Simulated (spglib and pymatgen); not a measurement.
Eu₂HfTiO₆: one structure

A powder of Eu2HfTiO6 is cubic.

Simulated powder pattern, Cu Kα, λ = 1.54184 Å (kinematic, ideal powder, no thermal factors, no anomalous dispersion; the 18 strongest lines at most, above 1 %, up to 2θ = 90°):

| 2θ (°) | I/Imax (%) |
|---|---|
| 19.02 | 14 |
| 31.30 | 100 |
| 36.88 | 9.3 |
| 38.59 | 4.8 |
| 44.86 | 29 |
| 49.13 | 4.6 |
| 55.72 | 40 |
| 59.42 | 3.2 |
| 65.31 | 18 |
| 68.71 | 3.2 |
| 74.21 | 17 |
| 77.43 | 1.2 |
| 78.50 | 1.3 |
| 82.73 | 6.1 |
| 85.87 | 1.9 |

### Question
Assign Miller indices and find the cell.

### Answer
With 1/d² = (h² + k² + l²)/a², the values of sin²θ stand in the ratios 3 : 8 : 11 : 12 : 16 : 19 : 24 : 27 : 32 : 35 : 40 : 43 : 44 : 48 : 51. Centring F, a = 8.082 Å, b = 8.082 Å, c = 8.082 Å, α = 90.00°, β = 90.00°, γ = 90.00°. Lines: 19.02° (111), 31.30° (220), 36.88° (311), 38.59° (222), 44.86° (400), 49.13° (331), 55.72° (422), 59.42° (511)+(333), 65.31° (440), 68.71° (531), 74.21° (620), 77.43° (533), 78.50° (622), 82.73° (444), 85.87° (711)+(551). The structure behind the pattern has space group Fm-3m (No. 225); the lines alone need not fix it.

Coordinates from mp-1521653 of the Materials Project (computed, not measured). Analysis: spglib and pymatgen, 0.01 Å.
